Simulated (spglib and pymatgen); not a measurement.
Space group P6₃/mmc (No. 194); a = 2.862 Å, b = 2.862 Å, c = 12.286 Å, α = 90.00°, β = 90.00°, γ = 120.00°

```
atom  site  symmetry       x       y       z
----  ----  --------  ------  ------  ------
Co      2a      -3m.  0.0000  0.0000  0.0000
Ag      2c      -6m2  0.3333  0.6667  0.2500
O       4f       3m.  0.3333  0.6667  0.0781
```

Treat the ions as point charges Co +3, Ag +1, O -2: what are the Madelung potentials and the lattice sum per formula unit?

Ewald energy -109.70 eV per CoAgO2 (-10584 kJ/mol). Potentials: Co (2a) -37.36 V, Ag (2c) -9.86 V, O (4f) 24.36 V (zero of potential: the cell average). This is the point-charge term alone, without repulsion, polarisation or covalency.

Structure: Materials Project mp-19178, relaxed with DFT. By spglib and pymatgen, symprec 0.01 Å.
